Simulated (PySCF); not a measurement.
Input file for PySCF: R-MP2/6-31G* on GeH4Se2 (SMILES [SeH][GeH2][SeH]), a point of a torsion scan.

```python
from pyscf import gto, scf, dft, mp
from pyscf.data.elements import chemcore

mol = gto.M(
    atom='''
    Se   -1.97687212    0.74134153   -0.40521904
    Ge   -0.29803407   -0.87122123   -0.06384455
    Se   -1.00882506   -2.76968038    1.10583785
    H    -1.25506204    1.75917941    0.31106210
    H     0.86538177   -0.18907285    0.64518815
    H     0.23009046   -1.36529114   -1.39716080
    H    -1.83595576   -2.01937153    2.01474752
    ''',
    basis='6-31g*',
    cart=True,
    charge=0, spin=0, verbose=3, max_memory=1800)
mf = scf.RHF(mol)
mf.conv_tol = 1e-8
mf.max_cycle = 100
mf.kernel()
if not mf.converged:
    mf = mf.newton().run(mf.mo_coeff, mf.mo_occ)
pt = mp.MP2(mf, frozen=chemcore(mol)).run()
```

Give the final energy of this run.

-6877.3113 hartree.
